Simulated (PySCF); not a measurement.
C₂H₁₁FSi₃, SMILES F[C@@H]([SiH3])[SiH2]C[SiH3].

Geometry optimised at B3LYP-D3(BJ)/def2-SVP. The structure was generated by enumeration; whether it is a known compound was not checked. The values are those of a single conformer.

These are PySCF with SMD-PBE0/6-31G* values and carry that method's errors.

Solvation free energies are E(SMD) − E(gas) at the gas-phase geometry, for 1 M in both phases. In vacuum the dipole moment is 2.02 D.

| solvent | ΔG(solv) (kcal/mol) | its non-electrostatic (CDS) part | dipole (D) |
|---|---|---|---|
| water | 2.4 | 5.8 | 2.83 |
| tetrahydrofuran | -2.4 | 0.3 | 2.63 |
| n-hexane | -1.9 | -0.7 | 2.25 |
